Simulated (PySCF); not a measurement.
Gas-phase reaction: 2 AgCl + H₂ → 2 AgH + 2 Cl

Energies from PySCF (xtb for GFN2), thermal terms from the rigid-rotor harmonic-oscillator model, ideal gas at 1 bar. † marks an energy on the PBE0/def2-TZVP geometry and frequencies; other levels use their own. CCSD(T) freezes the core. Open shells (unrestricted): Cl (multiplicity 2, electronic degeneracy 6); the rest are closed-shell singlets. GFN2 has no spin-polarisation term. Spin-orbit splitting is ignored; it lowers the true energy and changes the entropy of Cl. B3LYP is the form with VWN-RPA correlation. Ag: scalar-relativistic def2 core potential, no spin-orbit coupling. CCSD(T) isn't extrapolated to the basis-set limit; its ΔH°(298 K) is 541.0 kJ in def2-SVP and 569.1 kJ in def2-TZVPP. The harmonic model lacks anharmonicity and excited electronic states, which grow with temperature; levels with a mode under 35 cm⁻¹ are left out. Warning, large T1 diagnostic: AgH (CCSD(T)/def2-TZVPP†).

ΔH° and ΔS° at 298 K: B3LYP/def2-TZVP† 558 kJ, 123 J/K; BLYP/def2-TZVP† 537 kJ, 123 J/K; CCSD(T)/def2-TZVPP† 569 kJ, 123 J/K; GFN2-xTB 345 kJ, 121 J/K.

Task: With the heat capacities included, give log10 K (1 bar) at 600, 1000, 1400, 1800, 2000 K from B3LYP/def2-TZVP†, BLYP/def2-TZVP†, CCSD(T)/def2-TZVPP†, GFN2-xTB.

Result: 
```
T (K)  B3LYP/def2-TZVP†  BLYP/def2-TZVP†  CCSD(T)/def2-TZVPP†  GFN2-xTB
-----  ----------------  ---------------  -------------------  --------
600               -42.1            -40.3                -43.1     -23.8
1000              -22.7            -21.6                -23.3     -11.7
1400              -14.4            -13.6                -14.8      -6.5
1800               -9.7             -9.1                -10.0      -3.6
2000               -8.1             -7.5                 -8.4      -2.6
```
